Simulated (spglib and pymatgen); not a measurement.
Space group I4₁/amd, origin choice 1 (No. 141); a = b = 4.028 Å, c = 25.339 Å, α = β = γ = 90.00°

```csv
atom,site,symmetry,x,y,z
Hf,8e,2mm.,0.0000,0.0000,0.4247
Ga,8e,2mm.,0.0000,0.0000,0.2494
Ga,8e,2mm.,0.0000,0.0000,0.0884
```

Q: How many optical modes are there at Γ, of which symmetry, and which show in IR and Raman spectra?

A: Point group 4/mmm, 12 atoms in the primitive cell, 36 modes. Γ = 3A1g + 3B1g + 6Eg + 3A2u + 3B2u + 6Eu. Acoustic: A2u + Eu. IR active: 2A2u + 5Eu. Raman active: 3A1g + 3B1g + 6Eg. Silent: 3B2u. (Labels as in phonopy's character tables, standard setting.)

The structure is the DFT-relaxed one (GGA, GGA+U or r2SCAN) of Materials Project entry mp-11440. Worked out with spglib and pymatgen to 0.01 Å.
